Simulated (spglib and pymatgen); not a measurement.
# HfCoSn in P-62c

Space group P-62c (No. 190); a = 7.0559 Å, b = 7.0559 Å, c = 7.1033 Å, α = 90.00°, β = 90.00°, γ = 120.00°

| atom | site | symmetry | x | y | z |
|---|---|---|---|---|---|
| Hf | 6h | m.. | 0.0074 | 0.4006 | 0.2500 |
| Co | 4f | 3.. | 0.6667 | 0.3333 | 0.0357 |
| Co | 2b | -6.. | 0.0000 | 0.0000 | 0.2500 |
| Sn | 6g | .2. | 0.2679 | 0.2679 | 0.0000 |

All Sn atoms are moved by 0.15 Å along [110], the rest is kept.

Q: Give the symmetry of the changed crystal and its independent sites.

A: Orthorhombic, point group mm2 (order 4, from 12), Pearson symbol oS36. Geometry alone; nothing is said of energy. Sites in one of the equivalent settings:

Space group Ama2 (No. 40); a = 7.103 Å, b = 12.221 Å, c = 7.056 Å, α = β = γ = 90.00°

```csv
atom,site,symmetry,x,y,z
Hf,4b,m..,0.7500,0.1966,0.2040
Hf,4b,m..,0.2500,0.2003,0.1929
Hf,4b,m..,0.2500,0.4963,0.1031
Co,8c,1,0.0357,0.1667,0.5000
Co,4b,m..,0.2500,0.0000,0.0000
Sn,4a,..2,0.0000,0.0000,0.2891
Sn,8c,1,0.0000,0.3661,0.3873
```

Structure: Materials Project mp-22315, relaxed with DFT. (spglib and pymatgen; tolerance 0.01 Å.)
